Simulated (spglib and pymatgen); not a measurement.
A powder of KLuO$_{2}$ is trigonal.

Simulated powder pattern, Mo Kα, λ = 0.71073 Å (kinematic, ideal powder, no thermal factors, no anomalous dispersion; the 18 strongest lines at most, above 1 %, up to 2θ = 45°):

```tsv
2θ (°)	I/Imax (%)
6.61	100
13.25	36
14.26	41
14.76	76
16.64	98
17.92	18
20.98	24
22.69	37
24.52	34
25.42	24
26.36	21
27.97	31
28.74	13
29.78	18
33.65	11
36.55	15
38.12	11
38.94	15
```

**Question.** What lattice and cell parameters give these lines?

**Answer.** Centring R, a = b = 3.347 Å, c = 18.483 Å, α = β = 90.00°, γ = 120.00°. Lines: 6.61° (0003), 13.25° (0006), 14.26° (1 0 -1 1), 14.76° (0 1 -1 2), 16.64° (1 0 -1 4), 17.92° (0 1 -1 5), 20.98° (1 0 -1 7), 22.69° (0 1 -1 8), 24.52° (1 1 -2 0), 25.42° (1 1 -2 3), 26.36° (1 0 -1 10), 27.97° (1 1 -2 6), 28.74° (2 0 -2 2), 29.78° (0 2 -2 4), 33.65° (2 0 -2 8), 36.55° (1 1 -2 12), 38.12° (1 2 -3 2), 38.94° (2 1 -3 4). The structure behind the pattern has space group R-3m, hexagonal axes (No. 166); the lines alone need not fix it.

Coordinates from mp-1178135 of the Materials Project (computed, not measured). Analysis: spglib and pymatgen, 0.01 Å.
